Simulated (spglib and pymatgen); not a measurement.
## YbAgBi in P6₃mc

Space group P6₃mc (No. 186); a = b = 4.878 Å, c = 7.821 Å, α = β = 90.00°, γ = 120.00°

| atom | site | symmetry | x | y | z |
|---|---|---|---|---|---|
| Yb | 2a | 3m. | 0.0000 | 0.0000 | 0.2492 |
| Ag | 2b | 3m. | 0.6667 | 0.3333 | 0.0688 |
| Bi | 2b | 3m. | 0.6667 | 0.3333 | 0.4660 |

Problem. Describe the stacking of atomic layers parallel to (001) and the surface mesh of an ideal cut.

Solution. Surface mesh 4.878 Å × 4.878 Å, angle 120.0°, area 20.61 Å². The stacking repeats (up to a lateral shift) every 7.821 Å. Layers (atoms within 0.1 Å grouped), per mesh:

```tsv
layer	height (Å)	atoms	gap to next (Å)
1	0.00	Bi	0.80
2	0.80	Ag	1.41
3	2.22	Yb	1.70
4	3.91	Bi	0.80
5	4.72	Ag	1.41
6	6.13	Yb	1.70
```

Coordinates from mp-1071555 of the Materials Project (computed, not measured). Worked out with spglib and pymatgen to 0.01 Å.
